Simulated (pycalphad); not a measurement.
An equivalent pycalphad script:

```python
from pycalphad import Database, equilibrium, calculate, variables as v
import numpy as np
db = Database('COST507.tdb')
comps = ['ZN', 'MG', 'VA']
phases = ['HCP_A3', 'HCP_ZN', 'LAVES_C14', 'LIQUID', 'MG2ZN11', 'MG2ZN3', 'MG7ZN3', 'MGZN', 'MGZN2']
eq = equilibrium(db, comps, phases, {v.X('MG'): 0.8595, v.T: np.arange(1150, 349, -20), v.P: 101325, v.N: 1}, output=['HM', 'SM'])
```

All values are pycalphad results on the COST 507 light-alloy database (1999) (1 atm), not direct measurements. These are 1990s assessments: newer ones move some temperatures and phases. Phase fractions are per mole of atoms.

Results at three of the temperatures:

```
T = 410.00 K, P = 101325 Pa, N = 1 mol of atoms
G = -16703 J/mol, H = 380 J/mol, S = 41.66 J/(mol K)  (SER reference)
chemical potentials (J/mol): Zn -33890, Mg -13893
phase             fraction      x(Zn)      x(Mg)
HCP_A3              0.7391     0.0065     0.9935
MGZN                0.2609     0.5200     0.4800
```

```
T = 390.00 K, P = 101325 Pa, N = 1 mol of atoms
G = -15883 J/mol, H = -158 J/mol, S = 40.32 J/(mol K)  (SER reference)
chemical potentials (J/mol): Zn -33002, Mg -13084
phase             fraction      x(Zn)      x(Mg)
HCP_A3              0.7372     0.0052     0.9948
MGZN                0.2628     0.5200     0.4800
```

```
T = 350.00 K, P = 101325 Pa, N = 1 mol of atoms
G = -14326 J/mol, H = -1216 J/mol, S = 37.46 J/(mol K)  (SER reference)
chemical potentials (J/mol): Zn -31305, Mg -11551
phase             fraction      x(Zn)      x(Mg)
HCP_A3              0.7341     0.0031     0.9969
MGZN                0.2659     0.5200     0.4800
```

Changes of the phase set, refined by bisection:

| T (K) | phases above | phases below |
|---|---|---|
| 798.7 | liquid | hcp + liquid |
| 614.2 | hcp + liquid | hcp + MG7ZN3 |
| 595 ± 5 | hcp + MG7ZN3 | hcp + MGZN |

Database names, with the compositions (at.%) that they take in these runs: MG7ZN3: Mg 72 Zn 28; MGZN: Zn 52 Mg 48. HCP_A3 is hcp.
